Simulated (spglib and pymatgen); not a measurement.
## MgMnB$_{2}$O$_{5}$ in P-1

Space group P-1 (No. 2); a = 3.2323 Å, b = 6.2547 Å, c = 9.5072 Å, α = 104.46°, β = 90.39°, γ = 91.80°

```tsv
atom	site	symmetry	x	y	z
Mg	2i	1	0.2328	0.3689	0.0989
Mn	2i	1	0.7435	0.2160	0.3624
B	2i	1	0.3134	0.3209	0.6536
B	2i	1	0.3293	0.8784	0.1653
O	2i	1	0.2419	0.2823	0.5085
O	2i	1	0.2633	0.6955	0.0521
O	2i	1	0.2208	0.0902	0.1754
O	2i	1	0.7371	0.4784	0.2491
O	2i	1	0.4604	0.1424	0.7052
```

Question: Do the factor-group analysis of the Γ-point phonons.

Answer: Point group -1, 18 atoms in the primitive cell, 54 modes. Γ = 27Ag + 27Au. Acoustic: 3Au. IR active: 24Au. Raman active: 27Ag. Silent: none. (Labels as in phonopy's character tables, standard setting.)

Question: Can this crystal be polar, piezoelectric or chiral, and how many independent tensor components has it?

Answer: 
* **Point group**: -1
* **Centre of inversion**: yes
* **Chiral (Sohncke) group**: no
* **Spontaneous polarisation**: forbidden
* **Dielectric tensor**: 6 independent; non-zero ε11, ε22, ε33, ε23, ε13, ε12
* **Piezoelectric tensor**: all zero
* **Elastic tensor**: 21 independent; non-zero C11, C12, C13, C14, C15, C16, C22, C23, C24, C25, C26, C33, C34, C35, C36, C44, C45, C46, C55, C56, C66

(Cartesian frame: a along x, b in the xy plane; Voigt indices.)

Structure: Materials Project mp-1222009, relaxed with DFT. Worked out with spglib and pymatgen to 0.01 Å.
